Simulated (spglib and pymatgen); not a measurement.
Ba2HoTaO6 in Fm-3m

Space group Fm-3m (No. 225); a = b = c = 8.519 Å, α = β = γ = 90.00°

```tsv
atom	site	symmetry	x	y	z
Ba	8c	-43m	0.2500	0.2500	0.2500
Ho	4a	m-3m	0.0000	0.0000	0.0000
Ta	4b	m-3m	0.5000	0.5000	0.5000
O	24e	4m.m	0.0000	0.0000	0.2635
```

Question: Generate every atomic position in the conventional cell.

Answer: 40 atoms, in fractional coordinates:

```csv
atom,x,y,z
Ba,0.2500,0.2500,0.2500
Ba,0.2500,0.2500,0.7500
Ba,0.2500,0.7500,0.2500
Ba,0.2500,0.7500,0.7500
Ba,0.7500,0.2500,0.2500
Ba,0.7500,0.2500,0.7500
Ba,0.7500,0.7500,0.2500
Ba,0.7500,0.7500,0.7500
Ho,0.0000,0.0000,0.0000
Ho,0.0000,0.5000,0.5000
Ho,0.5000,0.0000,0.5000
Ho,0.5000,0.5000,0.0000
Ta,0.0000,0.0000,0.5000
Ta,0.0000,0.5000,0.0000
Ta,0.5000,0.0000,0.0000
Ta,0.5000,0.5000,0.5000
O,0.0000,0.0000,0.2635
O,0.0000,0.0000,0.7365
O,0.0000,0.2365,0.5000
O,0.0000,0.2635,0.0000
O,0.0000,0.5000,0.2365
O,0.0000,0.5000,0.7635
O,0.0000,0.7365,0.0000
O,0.0000,0.7635,0.5000
O,0.2365,0.0000,0.5000
O,0.2365,0.5000,0.0000
O,0.2635,0.0000,0.0000
O,0.2635,0.5000,0.5000
O,0.5000,0.0000,0.2365
O,0.5000,0.0000,0.7635
O,0.5000,0.2365,0.0000
O,0.5000,0.2635,0.5000
O,0.5000,0.5000,0.2635
O,0.5000,0.5000,0.7365
O,0.5000,0.7365,0.5000
O,0.5000,0.7635,0.0000
O,0.7365,0.0000,0.0000
O,0.7365,0.5000,0.5000
O,0.7635,0.0000,0.5000
O,0.7635,0.5000,0.0000
```

The structure is the DFT-relaxed one (GGA, GGA+U or r2SCAN) of Materials Project entry mp-13001. Analysis: spglib and pymatgen, 0.01 Å.
